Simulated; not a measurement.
Consider the strain energy of CdO, cell A over cell B. The value is E(A) − E(B), in meV per atom.

A: CdO (wurtzite, P6₃mc), 4 atoms in the cell, strained: lattice held at the given values; this is a cell whose start was taken from, or built on, an entry of a structure database, and that this text hasn't matched to a measured one, k-point mesh 10×10×5 on the run's own vectors.
```
CdO
1.0
    3.49813     0.00000     0.00000
   -1.74907     3.02947     0.00000
    0.00000     0.00000     5.84306
Cd O
2 2
Cartesian
  1.74907   1.00982   2.96796
  0.00000   2.01965   5.88949
  1.74907   1.00982   5.12409
  0.00000   2.01965   2.20256
```

B: CdO (wurtzite, P6₃mc), 4 atoms in the cell, strained: lattice held at the given values; this is a cell whose start was taken from, or built on, an entry of a structure database, and that this text hasn't matched to a measured one, k-point mesh 9×9×5 on the run's own vectors.
```yaml
crystal:
  lattice:
    - [3.64389, 0.00000, 0.00000]
    - [-1.82194, 3.15570, 0.00000]
    - [0.00000, 0.00000, 5.72849]
  atoms:
    - { symbol: Cd, position: [0.66667, 0.33333, 0.49866] }
    - { symbol: Cd, position: [0.33333, 0.66667, 0.99866] }
    - { symbol: O, position: [0.66667, 0.33333, 0.88624] }
    - { symbol: O, position: [0.33333, 0.66667, 0.38624] }
```

Plane-wave PAW calculations with the program, its default PAW set, cutoff 420 eV. The structures are at rest with PBE, within the held lattices; other levels are single points on them. HSE06 runs on coarser k-point meshes, mended by the PBE difference between the two meshes. Neutral cells; Fermi-Dirac smearing of at most 0.05 eV in the solids, energies taken to zero width. The lattices are those relaxed with PBE or held as stated, so at other levels the solids can be strained, which adds to the spread. A dispersion term (D3(BJ), or D4 for r2SCAN) was computed beside these levels and is taken off wherever the name lacks it. The PAW files were made for PBE and serve at the other functionals too. Space groups of crystals are read within 0.01 Å. No zero-point or thermal terms.

**Question.** Predict the value from PBE.

**Answer.** 43 meV/atom for A less B, so CdO (wurtzite, P6₃mc) (B) lies lower.

**Question.** What do the other levels give, and how wide is the spread?

**Answer.** 
| Level | value (meV/atom) | less PBE |
|---|---|---|
| HSE06 | 22 | -21 |

The levels shown span 21 meV/atom, from HSE06 (22) to PBE (43).
